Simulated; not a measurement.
Input:

Input for the program:
```yaml
crystal:
  periodic: [false, false, false]
  atoms:
    - {symbol: C, position_ang: [2.02281531, -0.23171792, 0.05143529]}
    - {symbol: C, position_ang: [0.73979549, -0.33707003, -0.41735180]}
    - {symbol: O, position_ang: [0.33133918, -1.03421435, -1.39919787]}
    - {symbol: C, position_ang: [-0.27310376, 0.45817728, 0.35897378]}
    - {symbol: O, position_ang: [-0.02073268, 1.27195639, 1.24145008]}
    - {symbol: C, position_ang: [-1.71228342, 0.15849802, -0.02958236]}
    - {symbol: H, position_ang: [2.83909220, -0.77450409, -0.39967633]}
    - {symbol: H, position_ang: [2.24463017, 0.38850555, 0.90305893]}
    - {symbol: H, position_ang: [-1.69864378, -0.26783643, -1.03079654]}
    - {symbol: H, position_ang: [-2.11202389, -0.58426606, 0.66117332]}
    - {symbol: H, position_ang: [-2.32889539, 1.05487723, 0.02090069]}
basis:
  gaussian:
    orbitals: def2-TZVP
hamiltonian:
  xc: b3lyp
  dispersion: d3bj
total_charge: -1
relax: {f_tol: 0.002, max_steps: 150}
```

Question: What final total energy does it print?

Answer: -306.03851 Eh (B3LYP-D3(BJ)/def2-TZVP). The basis has 216 functions. The run takes roughly 3.0 core-minutes.

It need not be the lowest isomer of its formula. Whether it binds its extra electron was not tested at this geometry.
